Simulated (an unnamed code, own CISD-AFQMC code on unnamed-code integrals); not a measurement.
HS2, SMILES `[S+]S` (singlet; the order of the spin states depends on the level) (charge 1, multiplicity 1). This singlet lies 0.40 eV below the relaxed triplet at the level composite: frozen-core CCSD(T) with HF/cc-pV5Z and the correlation energy extrapolated as X^-3 from cc-pVQZ and cc-pV5Z, plus phaseless AFQMC minus CCSD(T) in cc-pVTZ // B3LYP-D3(BJ)/def2-TZVP (unnamed code); other levels give the other order.

Z-matrix (Å, degrees):
```
S
H 1 1.3732
S 1 1.8799 2 103.08
```
Charge +1, spin multiplicity 1.

Frozen-core energies in cc-pVDZ from the unnamed code at a geometry from B3LYP-D3(BJ)/def2-TZVP; the HF reference has <S^2> = 0.00 (restricted, and unstable towards unrestricted orbitals) and the T1 diagnostic is 0.021.

```
level                                                                             energy (Ha)  difference from CCSDTQ (mHa)
--------------------------------------------------------------------------------  -----------  ----------------------------
HF                                                                                 -795.28938                        302.49
MP2                                                                                -795.54732                         44.55
CCSD                                                                               -795.57762                         14.25
CCSD(T)                                                                            -795.58976                          2.11
CCSDT                                                                              -795.59059                          1.28
CCSDT(Q)                                                                           -795.59192                         -0.05
phaseless AFQMC, CISD trial (own CISD-AFQMC code on the unnamed code integrals; ±0.37 mHa)   -795.59120                          0.67
CCSDTQ                                                                             -795.59187                          0.00
```
